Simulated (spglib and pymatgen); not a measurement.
# Ir3Se8 structure problem

A powder of Ir3Se8 is trigonal.

Simulated powder pattern, Cu Kα, λ = 1.54184 Å (kinematic, ideal powder, no thermal factors, no anomalous dispersion; the 18 strongest lines at most, above 1 %, up to 2θ = 90°):

```json
[
 {"2θ (°)": "14.71", "I/Imax (%)": "47"},
 {"2θ (°)": "20.81", "I/Imax (%)": "24"},
 {"2θ (°)": "20.90", "I/Imax (%)": "26"},
 {"2θ (°)": "25.58", "I/Imax (%)": "38"},
 {"2θ (°)": "29.66", "I/Imax (%)": "100"},
 {"2θ (°)": "33.20", "I/Imax (%)": "78"},
 {"2θ (°)": "33.32", "I/Imax (%)": "20"},
 {"2θ (°)": "36.51", "I/Imax (%)": "43"},
 {"2θ (°)": "36.68", "I/Imax (%)": "38"},
 {"2θ (°)": "42.35", "I/Imax (%)": "34"},
 {"2θ (°)": "42.55", "I/Imax (%)": "33"},
 {"2θ (°)": "50.13", "I/Imax (%)": "39"},
 {"2θ (°)": "50.22", "I/Imax (%)": "80"},
 {"2θ (°)": "50.39", "I/Imax (%)": "35"},
 {"2θ (°)": "54.84", "I/Imax (%)": "25"},
 {"2θ (°)": "57.25", "I/Imax (%)": "22"},
 {"2θ (°)": "83.22", "I/Imax (%)": "20"},
 {"2θ (°)": "83.36", "I/Imax (%)": "21"}
]
```

### Question
Index the lines and give the lattice centring and cell parameters.

### Answer
Centring R, a = 8.5373 Å, b = 8.5373 Å, c = 10.3856 Å, α = 90.00°, β = 90.00°, γ = 120.00°. Lines: 14.71° (1 0 -1 1), 20.81° (1 1 -2 0), 20.90° (0 1 -1 2), 25.58° (0 2 -2 1), 29.66° (2 0 -2 2), 33.20° (3 -1 -2 1)+(2 1 -3 1), 33.32° (1 1 -2 3)+(2 -1 -1 3), 36.51° (3 -2 -1 2)+(1 2 -3 2), 36.68° (1 0 -1 4), 42.35° (2 2 -4 0), 42.55° (0 2 -2 4), 50.13° (4 0 -4 1), 50.22° (4 -2 -2 3)+(2 2 -4 3), 50.39° (2 0 -2 5), 54.84° (3 2 -5 1)+(5 -2 -3 1), 57.25° (1 3 -4 4)+(4 -3 -1 4), 83.22° (6 0 -6 3)+(0 6 -6 3), 83.36° (6 -2 -4 5)+(4 2 -6 5). The structure behind the pattern has space group R-3, hexagonal axes (No. 148); the lines alone need not fix it.

Coordinates from mp-9888 of the Materials Project (computed, not measured). (spglib and pymatgen; tolerance 0.01 Å.)
